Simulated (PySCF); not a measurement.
Gas-phase reaction: 2 MoO₃ + 4 HO₂ → 2 MoO₂(OH)₂ + 3 O₂

Method: PySCF energies plus ideal-gas RRHO corrections (1 bar). S°(298 K) at PBE0/def2-TZVP differs from the NASA 1993 table for MoO₃ (+7 J/mol/K); whether the harmonic model or the table's entry is off was not settled. † marks an energy on the PBE0/def2-TZVP geometry and frequencies. MP2 and CCSD(T) freeze the core. Open shells (unrestricted): HO₂ (multiplicity 2), O₂ (multiplicity 3); the rest are closed-shell singlets. Mo: scalar-relativistic def2 core potential, no spin-orbit coupling. No R ln 2 is added for the mirror-image form of MoO₂(OH)₂. MP2 isn't extrapolated to the basis-set limit; its ΔH°(298 K) is -1196.8 kJ in def2-SVP and -1162.6 kJ in def2-TZVPP. CCSD(T) isn't extrapolated to the basis-set limit; its ΔH°(298 K) is -1131.5 kJ in def2-SVP and -1107.7 kJ in def2-TZVPP. The harmonic model lacks anharmonicity and excited electronic states, which grow with temperature; levels with a mode under 35 cm⁻¹ are left out. Strong static correlation: MoO₃. Warning, large T1 diagnostic: MoO₂(OH)₂, MoO₃ (CCSD(T)/def2-SVP†, CCSD(T)/def2-TZVPP†).

```tsv
level	ΔE electronic, kJ	ΔH°(298 K), kJ	ΔS°(298 K), J/K	ΔG°(600 K), kJ
BLYP/def2-TZVP†	-1041	-1036	-206	-917
CCSD(T)/def2-SVP†	-1137	-1132	-206	-1012
CCSD(T)/def2-TZVPP†	-1113	-1108	-206	-989
MP2/def2-SVP†	-1202	-1197	-206	-1078
PBE0/def2-QZVP†	-1116	-1111	-206	-992
ωB97X-V/def2-TZVP†	-1142	-1137	-206	-1018
```
ΔH° is lowest at MP2/def2-SVP† and highest at BLYP/def2-TZVP†. No reference value is set beside these.
